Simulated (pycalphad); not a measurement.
An equivalent pycalphad script:

```python
from pycalphad import Database, equilibrium, calculate, variables as v
import numpy as np
db = Database('COST507.tdb')
comps = ['AL', 'FE', 'MN', 'VA']
phases = ['AL11MN4', 'AL12MN', 'AL13FE4', 'AL2FE', 'AL4MN', 'AL5FE2', 'AL5FE4', 'AL6MN', 'AL8MN5_D810', 'BCC_B2', 'CBCC_A12', 'CUB_A13', 'FCC_A1', 'HCP_A3', 'LIQUID']
eq = equilibrium(db, comps, phases, {v.X('FE'): 0.008, v.X('MN'): 0.0175, v.T: np.arange(1850, 499, -40), v.P: 101325, v.N: 1}, output=['HM', 'SM'])
```

All values are pycalphad results on the COST 507 light-alloy database (1999) (1 atm), not direct measurements. These are 1990s assessments: newer ones move some temperatures and phases. Phase fractions are per mole of atoms. Kinetics are ignored, which matters at the lower temperatures.

Results at three of the temperatures:

```
T = 1370.00 K, P = 101325 Pa, N = 1 mol of atoms
G = -74423 J/mol, H = 40974 J/mol, S = 84.23 J/(mol K)  (SER reference)
chemical potentials (J/mol): Al -72186, Fe -179722, Mn -150862
phase             fraction      x(Al)      x(Fe)      x(Mn)
LIQUID              1.0000     0.9745     0.0080     0.0175
```

```
T = 1090.00 K, P = 101325 Pa, N = 1 mol of atoms
G = -51823 J/mol, H = 32025 J/mol, S = 76.92 J/(mol K)  (SER reference)
chemical potentials (J/mol): Al -49696, Fe -151911, Mn -124487
phase             fraction      x(Al)      x(Fe)      x(Mn)
LIQUID              1.0000     0.9745     0.0080     0.0175
```

```
T = 1050.00 K, P = 101325 Pa, N = 1 mol of atoms
G = -48770 J/mol, H = 30749 J/mol, S = 75.73 J/(mol K)  (SER reference)
chemical potentials (J/mol): Al -46658, Fe -148127, Mn -120944
phase             fraction      x(Al)      x(Fe)      x(Mn)
LIQUID              1.0000     0.9745     0.0080     0.0175
```

Changes of the phase set, refined by bisection:

```tsv
T (K)	phases above	phases below
998.5	liquid	AL6MN + liquid
930.0	AL6MN + liquid	AL6MN + fcc + liquid
929.6	AL6MN + fcc + liquid	AL6MN + fcc
```

Database names, with the compositions (at.%) that they take in these runs: AL6MN: Al 86 Mn 9 Fe 4.
